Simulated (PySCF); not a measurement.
Gas-phase reaction: 3 Si(OH)₄ + 2 c-Si₃H₆ = 3 (H₂SiO)₃ + 3 H₂O

Computed with PySCF and rigid-rotor harmonic-oscillator thermochemistry at 1 bar. † marks an energy on the PBE0/def2-TZVP geometry and frequencies; other levels use their own. MP2 freezes the core. 6-31G* has spherical d functions here. All species are closed-shell singlets. B3LYP is the form with VWN-RPA correlation. c-Si₃H₆, (H₂SiO)₃: computed as isolated molecules; such fragments, hydroxides, amides, oligomers or adducts are transient or little studied in the gas. MP2 isn't extrapolated to the basis-set limit.

```
level            ΔH°(298 K), kJ
---------------  --------------
B3LYP/6-31G*               -770
HF/6-31G*                  -951
HF/def2-TZVP†              -992
MP2/def2-TZVPP†               …
PBE/def2-TZVP†                …
PBE0/def2-TZVP                …
```

Question: Fill in the missing entries.

Answer: 
- MP2/def2-TZVPP†, ΔH°(298 K), kJ: -857
- PBE/def2-TZVP†, ΔH°(298 K), kJ: -639
- PBE0/def2-TZVP, ΔH°(298 K), kJ: -700
